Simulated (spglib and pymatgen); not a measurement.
Ba$_{4}$PrMn$_{3}$O$_{12}$ structure problem

Ba$_{4}$PrMn$_{3}$O$_{12}$: trigonal, a = 5.9156 Å, b = 5.9156 Å, c = 29.9533 Å, α = 90.00°, β = 90.00°, γ = 120.00°.

Question: Compute d for (-1 2 -1) and (321) and their interplanar angle.

Answer: d(-1 2 -1) = 2.943 Å, d(321) = 1.174 Å, angle between normals 67.0°; both lie in the zone [2 -1 -4].

Question: Compute d for (-1 2 0) and (212) and their interplanar angle.

Answer: d(-1 2 0) = 2.958 Å, d(212) = 1.920 Å, angle between normals 71.1°; both lie in the zone [4 2 -5].

Question: Give the spacings of the planes (332) and (322) and the angle between them.

Answer: d(332) = 0.984 Å, d(322) = 1.172 Å, angle between normals 6.6°; both lie in the zone [2 0 -3].

Structure: Materials Project mp-556632, relaxed with DFT. Worked out with spglib and pymatgen to 0.01 Å.
